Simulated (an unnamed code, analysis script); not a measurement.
**FeO (Wuestite): anisotropy constants by hand**

How hard a magnet is FeO (Wuestite) at this level? Work out the anisotropy constant and what follows from it.

Method: PBE, PAW (library files), in the unnamed code.

## Step 1: Set-up

It takes space group R-3m (No. 166, trigonal). The conventional cell has a = 3.038 Å, b = 3.038 Å, c = 7.559 Å, α = 90.00°, β = 90.00°, γ = 120.00°. Nearest to Fe lie 6 O at 2.16 Å. Nearest to O lie 6 Fe at 2.16 Å. Farther neighbours and most contacts between anions are not listed.

## Step 2: One of the runs

The input, input.yaml:

```yaml
crystal:
  lattice:
    - [1.5188209023, 0.8768916568, 2.5195772846]
    - [-1.5188209023, 0.8768916568, 2.5195772846]
    - [0.0, -1.7537833135, 2.5195772846]
  atoms:
    - { symbol: Fe, position: [0.0, 0.0, 0.0], spin: 3.45, spin_axis: [0.0, 0.0, 1.0] }
    - { symbol: O, position: [0.5, 0.5, 0.5] }
kpoints:
  mp_grid: { grid: [15, 15, 15] }
hamiltonian:
  xc: pbe
scf:
  occupations: { method: fermi_dirac, width: 0.05 }
  max_iter: 120
  convergence: { dr2_threshold: 1.0e-08 }
basis:
  ecutwfc: 420.0
magnetization:
  noncollinear: true
  spin_orbit: true
output:
  hubbard: { sites: [{ species: Fe, l: d }] }
checkpoint:
  read: start
  write: ck
  compress: false
  write_wavefunctions: false
  write_every: 100000
```

On the command line:

```bash
$ dft run input.yaml --threads 1 --pin off --max-ram 2560MiB --backend cpu --events-out ev --progress --plain --runs-dir out
```

Numbers of over 12 decimals in the logs are rounded to 6 here.

What it wrote:

```text
Warning: checkpoint.read: spin treatment differs: saved collinear, current noncollinear; the saved charge density seeds this run and the saved magnetisation is carried along the axis that this deck's starting moments share; the saved density holds an absolute magnetisation of 4.0e0 μB; saved orbitals and DFT+U occupations are not carried; the saved PAW projector densities are carried along that axis
[...]
--- Occupation matrices: 1 shell (Löwdin-built; ε = 2.00e-2, provisional) ---
  Fe0 d_3D: site group D3d (-3m)
  Fe0 d_3D spinor Tr n = 6.4155  λ = 0.167 0.167 0.350 0.362 0.383 0.995 0.995 0.999 0.999 0.999  [2× xz 0.34 (Eg 1.00) E1/2g(0.50) | 2× z2 0.50 (T2g 1.00) E1/2g(1.00) | x2-y2 0.36 (T2g 1.00) E3/2g(1.00) | 5× z2 0.20 (T2g 0.60) E1/2g(0.60)]
  Tr n, λ and their labels are of the run-group-symmetrised matrices; stabiliser: 12 of 24 elements of G0×{1,Θ} (closed), max defect 2.8e-15 at τ = 4.2e-3
[key lines of the parts left out:]
SCF converged after 8 iterations
Magnetization: |M| = 3.9947 μB,  M = (-0.0000, +0.0000, +3.9947) μB
Free energy (F): -5047.322068 eV
Fermi energy:    14.520216 eV
```

Wall time 1.8 min (1 thread of Arm Neoverse N1, shared host); peak memory 0.66 GiB.

## Step 3: The energies

The runs differ in the direction of the moments alone; energies count from the first direction, for a cell with a net spin moment of 4.00 μB.

| moments | E on 10×10×10 (meV) | E on 15×15×15 (meV) |
| --- | --- | --- |
| [001] | 0.0 | 0 |
| [100] | 0.058 | 0.0591 |
| [120] | 0.058 | 0.0591 |
| 45 degrees from [001] | ? | ? |

Wanted: E on 15×15×15 for the direction «45 degrees from [001]».

## Step 4: The model

With one unique axis the lowest term is E = K₁ sin²θ, θ measured from the first direction. At 90° this gives K₁ = 0.0591 meV a cell, and at 45° E = K₁/2 = 0.0295 meV.

## Step 5: In the units of magnets

The cell holds 20.13 Å³, and 1 meV/Å³ is 160.2 MJ/m³, so K₁ = 0.0591/20.13 × 160.2 = 0.470 MJ/m³. One μB in 1 Å³ gives μ₀M = 11.654 T, so the spin moment makes μ₀M = 4.00/20.13 × 11.654 = 2.31 T. The field that turns the moments into the hard direction is B_A = 2K₁/M = 2 × 0.0591/(4.00 × 0.05788) = 0.511 T, and the hardness parameter is κ = √(μ₀K₁)/μ₀M = √(1.2566 × 0.470)/2.31 = 0.33.

## Step 6: Outcome

```json
{
 "K₁": "0.0591 meV a cell",
 "predicted": "0.0295 meV",
 "computed": "0.0308 meV",
 "K₁ a volume": "0.470 MJ/m³"
}
```

The model predicts 0.0295 meV, and the run gave 0.0308 meV. With a second term K₂ sin⁴θ the two angles give K₂ = 4 (E(90°)/2 − E(45°)) = -0.0050 meV. From the coarser mesh to the finer, E([100]) goes from 0.058 to 0.0591 meV; over all meshes run it spans 0.058 to 0.059 meV. A permanent magnet needs κ > 1 at its working temperature; here κ = 0.33 without spin fluctuations and without the orbital moment. All of this holds for the ferromagnetic order; whether the real compound orders so is not tested. Without a U, semilocal functionals delocalise the d or f electrons of such compounds, which shrinks moments, overestimates superexchange, narrows or closes the gap and can change the order. Energies are free energies at a smearing of 0.05 eV, and with partly filled levels differences shift, at times strongly, as the smearing goes to zero.

[Logs and program files are shortened in this print: banners, set-up blocks, solver, clock and traceback lines can be left out without a mark of their own.]

[Logs are printed without paths, hosts, clocks, repeated set-up lines and the standing remarks that a program may print on its own settings, such as how far it seeks lower states.]

[Hosts, paths, dates, database ids (printed as entryN), source tags and the programs' standing remarks are cut or masked in the printed files.]
